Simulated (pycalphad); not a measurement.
An equivalent pycalphad script:

```python
from pycalphad import Database, equilibrium, calculate, variables as v
import numpy as np
db = Database('COST507.tdb')
comps = ['TI', 'TA', 'VA']
phases = ['BCC_A2', 'HCP_A3', 'LIQUID']
eq = equilibrium(db, comps, phases, {v.X('TA'): 0.154, v.T: np.arange(2850, 499, -50), v.P: 101325, v.N: 1}, output=['HM', 'SM'])
```

CALPHAD calculation (pycalphad, COST 507 light-alloy database (1999)), 1 atm. The data set is of 1999 and partly superseded. Amounts are mole fractions of atoms. Kinetics are ignored, which matters at the lower temperatures.

Results at three of the temperatures:

```
T = 2200.00 K, P = 101325 Pa, N = 1 mol of atoms
G = -153577 J/mol, H = 83522 J/mol, S = 107.77 J/(mol K)  (SER reference)
chemical potentials (J/mol): Ti -149073, Ta -178318
phase             fraction      x(Ti)      x(Ta)
LIQUID              1.0000     0.8460     0.1540
```

```
T = 2050.00 K, P = 101325 Pa, N = 1 mol of atoms
G = -137937 J/mol, H = 60226 J/mol, S = 96.66 J/(mol K)  (SER reference)
chemical potentials (J/mol): Ti -132710, Ta -166648
phase             fraction      x(Ti)      x(Ta)
BCC_A2              1.0000     0.8460     0.1540
```

```
T = 1000.00 K, P = 101325 Pa, N = 1 mol of atoms
G = -47580 J/mol, H = 26284 J/mol, S = 73.86 J/(mol K)  (SER reference)
chemical potentials (J/mol): Ti -45136, Ta -61005
phase             fraction      x(Ti)      x(Ta)
BCC_A2              1.0000     0.8460     0.1540
```

Changes of the phase set, refined by bisection:

```csv
T (K),phases above,phases below
2123.0,liquid,bcc + liquid
2058.3,bcc + liquid,bcc
982.0,bcc,bcc + hcp
```

BCC_A2 is bcc.
